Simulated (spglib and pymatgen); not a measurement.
# Ba$_{4}$Sb$_{2}$O: a form to analyse

Given:

```
CELL_PARAMETERS angstrom
     -2.65666     2.65666     9.20121
      2.65666    -2.65666     9.20121
      2.65666     2.65666    -9.20121
ATOMIC_POSITIONS crystal
  Ba 0.67066 0.67066 0.00000
  Ba 0.32934 0.32934 0.00000
  Ba 0.50000 0.00000 0.50000
  Ba 0.00000 0.50000 0.50000
  Sb 0.86250 0.86250 0.00000
  Sb 0.13750 0.13750 0.00000
  O  0.50000 0.50000 0.00000
```

**Question.** Find the space group, the conventional cell and the occupied Wyckoff positions.

**Answer.** Tetragonal, point group 4/mmm, Pearson symbol tI14; the primitive cell holds 7 atoms. Sites, in one of the equivalent choices of origin:

Space group I4/mmm (No. 139); a = 5.313 Å, b = 5.313 Å, c = 18.402 Å, α = 90.00°, β = 90.00°, γ = 90.00°

| atom | site | symmetry | x | y | z |
|---|---|---|---|---|---|
| Ba | 4e | 4mm | 0.0000 | 0.0000 | 0.3293 |
| Ba | 4c | mmm. | 0.0000 | 0.5000 | 0.0000 |
| Sb | 4e | 4mm | 0.0000 | 0.0000 | 0.1375 |
| O | 2b | 4/mmm | 0.0000 | 0.0000 | 0.5000 |

Coordinates from mp-9774 of the Materials Project (computed, not measured). By spglib and pymatgen, symprec 0.01 Å.
